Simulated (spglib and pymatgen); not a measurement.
# TiPd: a form to analyse

This cell was written in a non-standard basis with a shifted origin.

```yaml
crystal:
  lattice:
    - [-4.46852, -4.93967, -0.57177]
    - [-3.07189, 2.75003, -5.26267]
    - [1.83033, -1.32244, -1.62290]
  atoms:
    - { symbol: Pd, position: [0.70152, 0.33906, 0.34639] }
    - { symbol: Pd, position: [0.20152, 0.83906, 0.34639] }
    - { symbol: Pd, position: [0.76706, 0.90460, 0.32279] }
    - { symbol: Pd, position: [0.26706, 0.40460, 0.32279] }
    - { symbol: Ti, position: [0.95946, 0.59699, 0.78938] }
    - { symbol: Ti, position: [0.00913, 0.14666, 0.87980] }
    - { symbol: Ti, position: [0.45946, 0.09699, 0.78938] }
    - { symbol: Ti, position: [0.50913, 0.64666, 0.87980] }
```

Reduce this cell to its standard setting and name the space group.

Monoclinic, point group 2/m, Pearson symbol mP4; the primitive cell holds 4 atoms. Sites, in one of the equivalent choices of origin:

Space group P2₁/m (No. 11); a = 2.781 Å, b = 4.558 Å, c = 4.891 Å, α = 90.00°, β = 93.03°, γ = 90.00°

```json
[
 {"atom": "Ti", "site": "2e", "symmetry": "m", "x": "0.0452", "y": "0.7500", "z": "0.2997"},
 {"atom": "Pd", "site": "2e", "symmetry": "m", "x": "0.5118", "y": "0.2500", "z": "0.1845"}
]
```

Structure: Materials Project mp-979261, relaxed with DFT. Worked out with spglib and pymatgen to 0.01 Å.
